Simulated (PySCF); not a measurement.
Gas-phase reaction: 3 InH3 + C3H6 (cyclic) + 3 (CH3)2NH → 3 In(CH3)3.NH3

Energies from PySCF, thermal terms from the rigid-rotor harmonic-oscillator model, ideal gas at 1 bar. † marks an energy on the PBE0/def2-TZVP geometry and frequencies. MP2 and CCSD(T) freeze the core. All species are closed-shell singlets. B3LYP is the form with VWN-RPA correlation. In: scalar-relativistic def2 core potential, no spin-orbit coupling. Adducts (In(CH3)3.NH3) have no counterpoise correction, and HF, PBE, BLYP, B3LYP and PBE0 lack dispersion. InH3, In(CH3)3.NH3: computed as isolated molecules; such fragments, hydroxides, amides, oligomers or adducts are transient or little studied in the gas. MP2 isn't extrapolated to the basis-set limit; its ΔH°(298 K) is -639.1 kJ in def2-SVP and -766.4 kJ in def2-TZVPP. CCSD(T) isn't extrapolated to the basis-set limit. The harmonic model lacks anharmonicity and excited electronic states, which grow with temperature; levels with a mode under 35 cm⁻¹ are left out. Internal rotation in (CH3)2NH is treated as a harmonic vibration of one conformer, which makes the entropy rough. Soft modes under 120 cm⁻¹ make the harmonic entropy rough for In(CH3)3.NH3.

| level | ΔE electronic, kJ | ΔH°(298 K), kJ | ΔS°(298 K), J/K | ΔG°(1000 K), kJ |
|---|---|---|---|---|
| B3LYP/def2-TZVP† | -638 | -568 | -366 | -253 |
| BLYP/def2-TZVP† | -628 | -558 | -366 | -243 |
| CCSD(T)/def2-SVP† | -657 | -587 | -366 | -272 |
| MP2/def2-TZVPP† | -837 | -766 | -366 | -451 |
| PBE/def2-TZVP† | -669 | -599 | -366 | -284 |
| LDA/def2-TZVP† | -706 | -636 | -366 | -321 |
| ωB97M-V/def2-TZVP† | -714 | -643 | -366 | -328 |
| ωB97X-V/def2-TZVP† | -684 | -614 | -366 | -299 |
ΔH° is lowest at MP2/def2-TZVPP† and highest at BLYP/def2-TZVP†. No reference value is set beside these.
